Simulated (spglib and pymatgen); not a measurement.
Simulated powder pattern, Cu Kα, λ = 1.54184 Å (kinematic, ideal powder, no thermal factors, no anomalous dispersion; the 14 strongest lines at most, above 1 %, up to 2θ = 90°):

```
2θ (°)  I/Imax (%)
------  ----------
30.78           19
32.94           86
37.03           48
39.76          100
40.81           19
42.48           66
45.89           59
61.68           15
65.38           29
66.17           21
68.11           17
71.82           36
82.38           18
87.03           14
```

### Question
To which candidate does the pattern belong?
(A) Ta5GeB2, I4/mcm (No. 140), a = b = 6.2533 Å, c = 11.6190 Å, α = β = γ = 90.00°
(B) Ni6Ge2B, P-62m (No. 189), a = b = 6.1405 Å, c = 2.9295 Å, α = β = 90.00°, γ = 120.00°
(C) TaMnGe, P-62m (No. 189), a = b = 6.5628 Å, c = 3.6720 Å, α = β = 90.00°, γ = 120.00°
(D) TaB2Mo, Amm2 (No. 38), a = 3.1221 Å, b = 3.2232 Å, c = 8.5689 Å, α = β = γ = 90.00°

### Answer
A, Ta5GeB2, I4/mcm (No. 140), a = b = 6.2533 Å, c = 11.6190 Å, α = β = γ = 90.00°

Other candidates: Ni6Ge2B, DFT-relaxed, Materials Project mp-1078540; TaMnGe, DFT-relaxed, Materials Project mp-1079643; TaB2Mo, DFT-relaxed, Materials Project mp-1217965.

Coordinates from mp-1105309 of the Materials Project (computed, not measured). Analysis: spglib and pymatgen, 0.01 Å.
